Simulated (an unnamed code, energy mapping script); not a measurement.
# Spin model of MnI from collinear orders, part 2 of 3

How strongly do the moments of MnI couple under PBE+U with a computed U? The plan is to run several orders and fit a Heisenberg model.

PBE with U on Mn d by linear response, ortho-atomic projectors; plane waves, U on orthogonalised atomic orbitals unless named otherwise, collinear spin, no spin–orbit coupling.

So far. Step 4 (Order 1: parallel, cell A of 4 atoms): The run ends ferromagnetic. Step 5 (Run 2 (compensated +−; cell A, 4 atoms)): The run ends antiferromagnetic, 83.90 meV a magnetic atom below the parallel order of its cell (energies taken at zero occupation width, not the printed F).

## Step 6: Parallel start in cell B (4 atoms)

Level of this step: PBE with U = 2.72 eV on Mn d, ortho-atomic projectors (unnamed code).

A new cell needs its own zero of energy.

This run holds the same structure in another cell (c 7.362 → 9.017 Å, α 90.0 → 73.2°, β 90.0 → 73.2°, γ 90.0 → 60.0°).

Input file input.yaml:

```yaml
crystal:
  lattice:
    - [0.0, -3.681062287, -3.681062287]
    - [-3.681062287, 0.0, -3.681062287]
    - [3.681062287, 3.681062287, -7.362124574]
  atoms:
    - { symbol: Mn, position: [0.125, 0.125, 0.625], spin: 4.5 }
    - { symbol: Mn, position: [0.625, 0.625, 0.125], spin: 4.5 }
    - { symbol: I, position: [0.5, 0.5, 0.5] }
    - { symbol: I, position: [0.0, 0.0, 0.0] }
magnetization:
  spin_polarized: true
kpoints:
  mp_grid: { grid: [8, 8, 8] }
hamiltonian:
  xc: pbe
  hubbard:
    sites:
      - { species: Mn, l: d, u_eff: 2.72 }
      - { site: 0, l: d, u_eff: 2.72, starting_ns: [{ spin: up, occupation_matrix: mn1_major }, { spin: down, occupation_matrix: mn1_minor }] }
      - { site: 1, l: d, u_eff: 2.72, starting_ns: [{ spin: up, occupation_matrix: mn1_major }, { spin: down, occupation_matrix: mn1_minor }] }
    projectors: ortho-atomic
    occupation_matrices:
      mn1_major:
        matrix:
          - [0.999, 0.0, 0.0, 0.0, 0.0]
          - [0.0, 0.999, 0.0, 0.0, 0.0]
          - [0.0, 0.0, 0.999, 0.0, 0.0]
          - [0.0, 0.0, 0.0, 0.999, 0.0]
          - [0.0, 0.0, 0.0, 0.0, 0.999]
      mn1_minor:
        matrix:
          - [0.006, 0.0, 0.0, 0.0, 0.0]
          - [0.0, 0.027, 0.0, 0.0, 0.0]
          - [0.0, 0.0, 0.027, 0.0, 0.0]
          - [0.0, 0.0, 0.0, 0.006, 0.0]
          - [0.0, 0.0, 0.0, 0.0, 0.027]
scf:
  occupations: { method: fermi_dirac, width: 0.05 }
output:
  eigenvalues: true
```

The run is started by

```
$ dft run input.yaml --threads 4 --pin off --max-ram 8192MiB --backend cpu --events-out ev --progress --plain --runs-dir out
```

Numbers of over 12 decimals in the logs are rounded to 6 here.

Output:

```text
[...]
Crystal: 4 atoms, lattice volume = 199.517 Å³
Basis set: ecut = 420 eV, 3863 PW (Γ)
Bands: 44, of which v1, the nominal top of the filled ones, is band 32 counted from 1 (31 counted from 0)
Symmetry: 12 space group operations
[...]
k-points: 65 of 512 (time reversal used)
[...]
Starting moments: Σ|m| = 9 μB on 2 of 4 sites
[...]
k-point 0 ↑: bands = [... 28 lower, -2.1550, -2.1089, -0.8746, 0.8754, 0.8754, 1.1854, 1.1855, 1.1855, ... 8 higher]
  k-point 1 ↑: bands = [... 28 lower, -2.1561, -2.1295, -0.8127, 0.8864, 0.8864, 1.0006, 1.1728, 1.1728, ... 8 higher]
  k-point 2 ↑: bands = [... 28 lower, -2.1590, -2.1590, -0.6409, 0.6495, 0.9183, 0.9183, 1.1371, 1.1371, ... 8 higher]
  k-point 64 ↓: bands = [... 28 lower, 4.9766, 5.0165, 5.0632, 5.0814, 5.1578, 5.1732, 5.2405, 5.2826, ... 8 higher]
Occupation matrices written to <dir>
[key lines of the parts left out:]
SCF converged after 11 iterations
Magnetization: 11.6915 μB (37.8457 up, 26.1543 down)
Free energy (F): -22819.813145 eV
Fermi energy:    4.510990 eV
```

Wall time 39 s (4 threads of Arm Neoverse V1, shared host); peak memory 1.2 GiB; 2.5 min of CPU time.

The run ends ferromagnetic. For each magnetic atom its energy differs from the parallel run of the first cell by 0.89 meV, an error that one common reference would have brought in.

## Step 7: Order 4: compensated +−, cell B of 4 atoms

This order reverses 6 of the 12 neighbours at 5.21 Å and 6 of the 6 neighbours at 7.36 Å, counted for an average magnetic atom.

Edit input.yaml of step 6 so:

```diff
@@ -7,3 +7,3 @@
     - { symbol: Mn, position: [0.125, 0.125, 0.625], spin: 4.5 }
-    - { symbol: Mn, position: [0.625, 0.625, 0.125], spin: 4.5 }
+    - { symbol: Mn, position: [0.625, 0.625, 0.125], spin: -4.5 }
     - { symbol: I, position: [0.5, 0.5, 0.5] }
@@ -20,3 +20,3 @@
       - { site: 0, l: d, u_eff: 2.72, starting_ns: [{ spin: up, occupation_matrix: mn1_major }, { spin: down, occupation_matrix: mn1_minor }] }
-      - { site: 1, l: d, u_eff: 2.72, starting_ns: [{ spin: up, occupation_matrix: mn1_major }, { spin: down, occupation_matrix: mn1_minor }] }
+      - { site: 1, l: d, u_eff: 2.72, starting_ns: [{ spin: up, occupation_matrix: mn1_minor }, { spin: down, occupation_matrix: mn1_major }] }
     projectors: ortho-atomic
```

Output:

```text
[...]
Crystal: 4 atoms, lattice volume = 199.517 Å³
Basis set: ecut = 420 eV, 3863 PW (Γ)
Bands: 44, of which v1, the nominal top of the filled ones, is band 32 counted from 1 (31 counted from 0)
Symmetry: 6 space group operations
[...]
k-points: 65 of 512 (time reversal used)
[...]
Starting moments: Σ|m| = 9 μB on 2 of 4 sites
[...]
k-point 0 ↑: bands = [... 28 lower, 0.9871, 1.0620, 1.0620, 2.5593, 4.5202, 5.1155, 5.1155, 5.3144, ... 8 higher]
  k-point 1 ↑: bands = [... 28 lower, 0.8947, 1.0586, 1.0586, 2.6507, 4.5275, 5.1160, 5.1160, 5.3008, ... 8 higher]
  k-point 2 ↑: bands = [... 28 lower, 0.6957, 1.0503, 1.0503, 2.8539, 4.5424, 5.1172, 5.1172, 5.2669, ... 8 higher]
  k-point 64 ↓: bands = [... 28 lower, 0.3958, 0.5493, 0.6594, 4.2659, 4.9783, 5.0884, 5.1700, 5.2064, ... 8 higher]
Occupation matrices written to <dir>
[key lines of the parts left out:]
SCF converged after 12 iterations
Magnetization: 0.0000 μB (32.0000 up, 32.0000 down)
Free energy (F): -22819.936088 eV
Fermi energy:    4.501038 eV
```

Wall time 27 s (4 threads); peak memory 1.1 GiB.

The run ends antiferromagnetic, 64.75 meV a magnetic atom below the parallel order of its cell (energies taken at zero occupation width, not the printed F).

## Step 8: Parallel start in cell C (6 atoms)

The parallel order again, as the reference for this cell.

Input file input.yaml:

```yaml
crystal:
  lattice:
    - [0.0, -3.681062287, -3.681062287]
    - [-7.362124574, 0.0, 0.0]
    - [3.681062287, 7.362124574, -3.681062287]
  atoms:
    - { symbol: Mn, position: [0.166666667, 0.416666667, 0.333333333], spin: 4.5 }
    - { symbol: Mn, position: [0.833333333, 0.083333333, 0.666666667], spin: 4.5 }
    - { symbol: Mn, position: [0.5, 0.75, 0.0], spin: 4.5 }
    - { symbol: I, position: [0.666666667, 0.666666667, 0.333333333] }
    - { symbol: I, position: [0.333333333, 0.333333333, 0.666666667] }
    - { symbol: I, position: [0.0, 0.0, 0.0] }
magnetization:
  spin_polarized: true
kpoints:
  mp_grid: { grid: [7, 7, 7] }
hamiltonian:
  xc: pbe
  hubbard:
    sites:
      - { species: Mn, l: d, u_eff: 2.72 }
      - { site: 0, l: d, u_eff: 2.72, starting_ns: [{ spin: up, occupation_matrix: mn1_major }, { spin: down, occupation_matrix: mn1_minor }] }
      - { site: 1, l: d, u_eff: 2.72, starting_ns: [{ spin: up, occupation_matrix: mn1_major }, { spin: down, occupation_matrix: mn1_minor }] }
      - { site: 2, l: d, u_eff: 2.72, starting_ns: [{ spin: up, occupation_matrix: mn1_major }, { spin: down, occupation_matrix: mn1_minor }] }
    projectors: ortho-atomic
    occupation_matrices:
      mn1_major:
        matrix:
          - [0.999, 0.0, 0.0, 0.0, 0.0]
          - [0.0, 0.999, 0.0, 0.0, 0.0]
          - [0.0, 0.0, 0.999, 0.0, 0.0]
          - [0.0, 0.0, 0.0, 0.999, 0.0]
          - [0.0, 0.0, 0.0, 0.0, 0.999]
      mn1_minor:
        matrix:
          - [0.006, 0.0, 0.0, 0.0, 0.0]
          - [0.0, 0.027, 0.0, 0.0, 0.0]
          - [0.0, 0.0, 0.027, 0.0, 0.0]
          - [0.0, 0.0, 0.0, 0.006, 0.0]
          - [0.0, 0.0, 0.0, 0.0, 0.027]
scf:
  occupations: { method: fermi_dirac, width: 0.05 }
output:
  eigenvalues: true
```

Output:

```text
[...]
Crystal: 6 atoms, lattice volume = 299.275 Å³
Basis set: ecut = 420 eV, 5787 PW (Γ)
Bands: 66, of which v1, the nominal top of the filled ones, is band 48 counted from 1 (47 counted from 0)
Symmetry: 12 space group operations
[...]
k-points: 64 of 343 (time reversal used)
[...]
Starting moments: Σ|m| = 13.5 μB on 3 of 6 sites
[...]
k-point 0 ↑: bands = [... 44 lower, -2.0818, -0.7327, -0.7327, 0.1595, 0.1595, 0.6566, 0.6566, 1.1854, ... 14 higher]
  k-point 1 ↑: bands = [... 44 lower, -2.0787, -0.7534, -0.6652, 0.1835, 0.2503, 0.5468, 0.7787, 0.9292, ... 14 higher]
  k-point 2 ↑: bands = [... 44 lower, -2.0932, -0.7650, -0.5102, 0.2950, 0.4261, 0.4638, 0.4974, 0.8983, ... 14 higher]
  k-point 63 ↓: bands = [... 44 lower, 5.0770, 5.0772, 5.0793, 5.0793, 5.1078, 5.1555, 5.1555, 5.2835, ... 14 higher]
Occupation matrices written to <dir>
[key lines of the parts left out:]
SCF converged after 11 iterations
Magnetization: 17.5514 μB (56.7757 up, 39.2243 down)
Free energy (F): -34229.720981 eV
Fermi energy:    4.514669 eV
```

Elapsed: 1.9 min, on 4 threads; peak memory 2.2 GiB; 7.1 min of CPU time.

The run ends ferromagnetic. For each magnetic atom its energy differs from the parallel run of the first cell by 0.08 meV, an error that one common reference would have brought in.

## Step 9: Uncompensated ++− start in cell C (6 atoms)

This order reverses 6.67 of the 12 neighbours at 5.21 Å and 2.67 of the 6 neighbours at 7.36 Å, counted for an average magnetic atom.

Edit input.yaml of step 8 so:

```diff
@@ -8,3 +8,3 @@
     - { symbol: Mn, position: [0.833333333, 0.083333333, 0.666666667], spin: 4.5 }
-    - { symbol: Mn, position: [0.5, 0.75, 0.0], spin: 4.5 }
+    - { symbol: Mn, position: [0.5, 0.75, 0.0], spin: -4.5 }
     - { symbol: I, position: [0.666666667, 0.666666667, 0.333333333] }
@@ -23,3 +23,3 @@
       - { site: 1, l: d, u_eff: 2.72, starting_ns: [{ spin: up, occupation_matrix: mn1_major }, { spin: down, occupation_matrix: mn1_minor }] }
-      - { site: 2, l: d, u_eff: 2.72, starting_ns: [{ spin: up, occupation_matrix: mn1_major }, { spin: down, occupation_matrix: mn1_minor }] }
+      - { site: 2, l: d, u_eff: 2.72, starting_ns: [{ spin: up, occupation_matrix: mn1_minor }, { spin: down, occupation_matrix: mn1_major }] }
     projectors: ortho-atomic
```

Output:

```text
[...]
Crystal: 6 atoms, lattice volume = 299.275 Å³
Basis set: ecut = 420 eV, 5787 PW (Γ)
Bands: 66, of which v1, the nominal top of the filled ones, is band 48 counted from 1 (47 counted from 0)
Symmetry: 4 space group operations
[...]
k-points: 64 of 343 (time reversal used)
[...]
Starting moments: Σ|m| = 13.5 μB on 3 of 6 sites
[...]
k-point 0 ↑: bands = [... 44 lower, 0.5563, 0.6478, 1.0429, 1.0434, 1.0749, 2.4517, 4.3793, 5.0845, ... 14 higher]
  k-point 1 ↑: bands = [... 44 lower, 0.5055, 0.7049, 0.8871, 1.0162, 1.0701, 2.6227, 4.3097, 5.0873, ... 14 higher]
  k-point 2 ↑: bands = [... 44 lower, 0.4445, 0.5921, 0.7821, 0.9374, 1.0568, 2.9746, 4.1238, 5.0492, ... 14 higher]
  k-point 63 ↓: bands = [... 44 lower, 4.0595, 4.9833, 4.9909, 5.0539, 5.0549, 5.1197, 5.1256, 5.1688, ... 14 higher]
Occupation matrices written to <dir>
[key lines of the parts left out:]
SCF converged after 18 iterations
Magnetization: 5.9905 μB (50.9952 up, 45.0048 down)
Free energy (F): -34229.936664 eV
Fermi energy:    4.595661 eV
```

It took 2.7 min on 4 threads; peak memory 2.2 GiB.

The run ends ferrimagnetic, 75.28 meV a magnetic atom below the parallel order of its cell (energies taken at zero occupation width, not the printed F).

## Step 10: Parallel start in cell D (6 atoms)

A new cell needs its own zero of energy.

This run holds the same structure in another cell (b 7.362 → 5.206 Å, c 9.017 → 11.641 Å, α 114.1 → 102.9°, β 106.8 → 102.9°).

Input file input.yaml:

```yaml
crystal:
  lattice:
    - [0.0, 3.681062287, 3.681062287]
    - [0.0, 3.681062287, -3.681062287]
    - [-11.043186861, -3.681062287, 0.0]
  atoms:
    - { symbol: Mn, position: [0.416666667, 0.916666667, 0.833333333], spin: 4.5 }
    - { symbol: Mn, position: [0.75, 0.25, 0.5], spin: 4.5 }
    - { symbol: Mn, position: [0.083333333, 0.583333333, 0.166666667], spin: 4.5 }
    - { symbol: I, position: [0.0, 0.0, 0.0] }
    - { symbol: I, position: [0.333333333, 0.333333333, 0.666666667] }
    - { symbol: I, position: [0.666666667, 0.666666667, 0.333333333] }
magnetization:
  spin_polarized: true
kpoints:
  mp_grid: { grid: [7, 7, 7] }
hamiltonian:
  xc: pbe
  hubbard:
    sites:
      - { species: Mn, l: d, u_eff: 2.72 }
      - { site: 0, l: d, u_eff: 2.72, starting_ns: [{ spin: up, occupation_matrix: mn1_major }, { spin: down, occupation_matrix: mn1_minor }] }
      - { site: 1, l: d, u_eff: 2.72, starting_ns: [{ spin: up, occupation_matrix: mn1_major }, { spin: down, occupation_matrix: mn1_minor }] }
      - { site: 2, l: d, u_eff: 2.72, starting_ns: [{ spin: up, occupation_matrix: mn1_major }, { spin: down, occupation_matrix: mn1_minor }] }
    projectors: ortho-atomic
    occupation_matrices:
      mn1_major:
        matrix:
          - [0.999, 0.0, 0.0, 0.0, 0.0]
          - [0.0, 0.999, 0.0, 0.0, 0.0]
          - [0.0, 0.0, 0.999, 0.0, 0.0]
          - [0.0, 0.0, 0.0, 0.999, 0.0]
          - [0.0, 0.0, 0.0, 0.0, 0.999]
      mn1_minor:
        matrix:
          - [0.006, 0.0, 0.0, 0.0, 0.0]
          - [0.0, 0.027, 0.0, 0.0, 0.0]
          - [0.0, 0.0, 0.027, 0.0, 0.0]
          - [0.0, 0.0, 0.0, 0.006, 0.0]
          - [0.0, 0.0, 0.0, 0.0, 0.027]
scf:
  occupations: { method: fermi_dirac, width: 0.05 }
output:
  eigenvalues: true
```

Output:

```text
[...]
Crystal: 6 atoms, lattice volume = 299.275 Å³
Basis set: ecut = 420 eV, 5829 PW (Γ)
Bands: 66, of which v1, the nominal top of the filled ones, is band 48 counted from 1 (47 counted from 0)
Symmetry: 24 space group operations
[...]
k-points: 40 of 343 (time reversal used)
[...]
Starting moments: Σ|m| = 13.5 μB on 3 of 6 sites
[...]
k-point 0 ↑: bands = [... 44 lower, -2.1502, -0.4408, -0.4408, 0.5934, 0.5934, 0.5934, 0.5934, 1.1857, ... 14 higher]
  k-point 1 ↑: bands = [... 44 lower, -2.1454, -0.5971, -0.2471, 0.5089, 0.5089, 0.6960, 0.6960, 1.0531, ... 14 higher]
  k-point 2 ↑: bands = [... 44 lower, -2.1250, -0.7086, -0.0218, 0.4488, 0.4488, 0.7886, 0.8087, 0.8087, ... 14 higher]
  k-point 39 ↓: bands = [... 44 lower, 4.9563, 5.0842, 5.0842, 5.1337, 5.1343, 5.1468, 5.1468, 5.1645, ... 14 higher]
Occupation matrices written to <dir>
[key lines of the parts left out:]
SCF converged after 11 iterations
Magnetization: 17.5637 μB (56.7818 up, 39.2182 down)
Free energy (F): -34229.720749 eV
Fermi energy:    4.518567 eV
```

Run time: 71 s. Hardware: 4 threads; peak memory 1.6 GiB; 4.3 min of CPU time.

The run ends ferromagnetic. For each magnetic atom its energy differs from the parallel run of the first cell by 0.13 meV, an error that one common reference would have brought in.

(Continued in part 3 of 3.)

[Logs and program files are shortened in this print: banners, set-up blocks, solver, clock and traceback lines can be left out without a mark of their own.]

[Logs are printed without paths, hosts, clocks, repeated set-up lines and the standing remarks that a program may print on its own settings, such as how far it seeks lower states.]

[Hosts, paths, dates, database ids (printed as entryN), source tags and the programs' standing remarks are cut or masked in the printed files.]

[Where a cell is said to come from a database of computed structures, the database is the Materials Project.]
